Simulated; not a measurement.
Input:

Input for the program:
```yaml
crystal:
  periodic: [false, false, false]
  atoms:
    - {symbol: C, position_ang: [-0.47405395, 1.39894466, -0.52796361]}
    - {symbol: C, position_ang: [-0.38599760, -0.11682684, -0.36366009]}
    - {symbol: C, position_ang: [-1.69857906, -0.70324892, 0.15235700]}
    - {symbol: C, position_ang: [0.77242340, -0.49729897, 0.55823938]}
    - {symbol: N, position_ang: [2.04993320, -0.10331456, 0.03528619]}
    - {symbol: H, position_ang: [0.47302132, 1.80536197, -0.88334974]}
    - {symbol: H, position_ang: [-0.71205540, 1.87670751, 0.42747603]}
    - {symbol: H, position_ang: [-1.25512898, 1.67197360, -1.24004050]}
    - {symbol: H, position_ang: [-0.16764896, -0.55589574, -1.34301878]}
    - {symbol: H, position_ang: [-1.64837683, -1.79156365, 0.23414033]}
    - {symbol: H, position_ang: [-2.52648541, -0.45563346, -0.51416390]}
    - {symbol: H, position_ang: [-1.94133398, -0.30465751, 1.14173879]}
    - {symbol: H, position_ang: [0.77057344, -1.58650621, 0.73666695]}
    - {symbol: H, position_ang: [0.61509119, -0.05136855, 1.55677763]}
    - {symbol: H, position_ang: [2.76005442, -0.37463558, 0.72293372]}
basis:
  gaussian:
    orbitals: aug-cc-pVDZ
magnetization: {spin_polarized: true, initial_magnetization: 1}
correlation: {method: ccsd_t, electrons: outside_noble_gas}
output: {forces: true}
```

Question: Predict the final energy.

Answer: -212.57357 Eh (CCSD(T)/aug-cc-pVDZ). The basis has 205 functions.

It need not be the lowest isomer of its formula.
